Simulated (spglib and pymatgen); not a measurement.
Simulated powder pattern, Cu Kα1, λ = 1.54056 Å (kinematic, ideal powder, no thermal factors, no anomalous dispersion; the 14 strongest lines at most, above 1 %, up to 2θ = 90°):

```tsv
2θ (°)	I/Imax (%)
33.12	27
34.02	71
34.39	86
35.56	100
35.67	65
36.71	48
36.94	43
37.45	50
40.30	24
42.29	21
51.72	41
59.20	25
64.41	22
65.97	28
```

**Question.** Pick the candidate that matches the pattern.
A. Zr5Co19P12, P-62m (No. 189), a = b = 11.7181 Å, c = 3.6045 Å, α = β = 90.00°, γ = 120.00°
B. Rb2ZrO3, Cc (No. 9), a = 6.7836 Å, b = 13.0413 Å, c = 5.9571 Å, α = γ = 90.00°, β = 98.88°
C. Zr9Re4O3, P6₃/mmc (No. 194), a = b = 8.5117 Å, c = 8.6045 Å, α = β = 90.00°, γ = 120.00°
D. Zr6P2O, C2/m (No. 12), a = 10.8161 Å, b = 3.5321 Å, c = 8.3780 Å, α = γ = 90.00°, β = 91.96°

**Answer.** D, Zr6P2O, C2/m (No. 12), a = 10.8161 Å, b = 3.5321 Å, c = 8.3780 Å, α = γ = 90.00°, β = 91.96°

Other candidates: Zr9Re4O3, DFT-relaxed, Materials Project mp-1207437; Zr5Co19P12, DFT-relaxed, Materials Project mp-1215734; Rb2ZrO3, DFT-relaxed, Materials Project mp-752401.

Structure: Materials Project mp-1215342, relaxed with DFT. By spglib and pymatgen, symprec 0.01 Å.
